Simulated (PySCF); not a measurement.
Gas-phase reaction: 3 NH₂ + 2 Si₂N ⇌ SiH₂(NH₂)₂ + 3 SiN

Computed with PySCF and rigid-rotor harmonic-oscillator thermochemistry at 1 bar. † marks an energy on the PBE0/def2-TZVP geometry and frequencies; other levels use their own. 6-31G* has spherical d functions here. Open shells (unrestricted): NH₂ (multiplicity 2), Si₂N (multiplicity 2, electronic degeneracy 4), SiN (multiplicity 2); the rest are closed-shell singlets. Spin-orbit splitting is ignored; it lowers the true energy and changes the entropy of Si₂N. B3LYP is the form with VWN-RPA correlation. No R ln 2 is added for the mirror-image form of SiH₂(NH₂)₂. SiH₂(NH₂)₂: computed as isolated molecules; such fragments, hydroxides, amides, oligomers or adducts are transient or little studied in the gas. The harmonic model lacks anharmonicity and excited electronic states, which grow with temperature; levels with a mode under 35 cm⁻¹ are left out. Internal rotation in SiH₂(NH₂)₂ is treated as a harmonic vibration of one conformer, which makes the entropy rough.

```json
[
 {"level": "B3LYP/6-31G*", "ΔE electronic, kJ": "9", "ΔH°(298 K), kJ": "27", "ΔS°(298 K), J/K": "-159", "ΔG°(1800 K), kJ": "310"},
 {"level": "B3LYP/def2-TZVP†", "ΔE electronic, kJ": "-8", "ΔH°(298 K), kJ": "9", "ΔS°(298 K), J/K": "-164", "ΔG°(1800 K), kJ": "300"},
 {"level": "BLYP/def2-TZVP†", "ΔE electronic, kJ": "-42", "ΔH°(298 K), kJ": "-25", "ΔS°(298 K), J/K": "-164", "ΔG°(1800 K), kJ": "265"},
 {"level": "M06-2X/def2-TZVP†", "ΔE electronic, kJ": "-25", "ΔH°(298 K), kJ": "-8", "ΔS°(298 K), J/K": "-164", "ΔG°(1800 K), kJ": "282"},
 {"level": "PBE/def2-TZVP†", "ΔE electronic, kJ": "-54", "ΔH°(298 K), kJ": "-38", "ΔS°(298 K), J/K": "-164", "ΔG°(1800 K), kJ": "253"},
 {"level": "PBE0/def2-QZVP†", "ΔE electronic, kJ": "2", "ΔH°(298 K), kJ": "19", "ΔS°(298 K), J/K": "-164", "ΔG°(1800 K), kJ": "309"},
 {"level": "PBE0/def2-SVP†", "ΔE electronic, kJ": "20", "ΔH°(298 K), kJ": "37", "ΔS°(298 K), J/K": "-164", "ΔG°(1800 K), kJ": "328"},
 {"level": "PBE0/def2-TZVP", "ΔE electronic, kJ": "0", "ΔH°(298 K), kJ": "17", "ΔS°(298 K), J/K": "-164", "ΔG°(1800 K), kJ": "308"},
 {"level": "r2SCAN/def2-TZVP†", "ΔE electronic, kJ": "-24", "ΔH°(298 K), kJ": "-8", "ΔS°(298 K), J/K": "-164", "ΔG°(1800 K), kJ": "283"},
 {"level": "ωB97M-V/def2-TZVP†", "ΔE electronic, kJ": "-33", "ΔH°(298 K), kJ": "-16", "ΔS°(298 K), J/K": "-164", "ΔG°(1800 K), kJ": "275"}
]
```
ΔH° is lowest at PBE/def2-TZVP† and highest at PBE0/def2-SVP†. No reference value is set beside these.
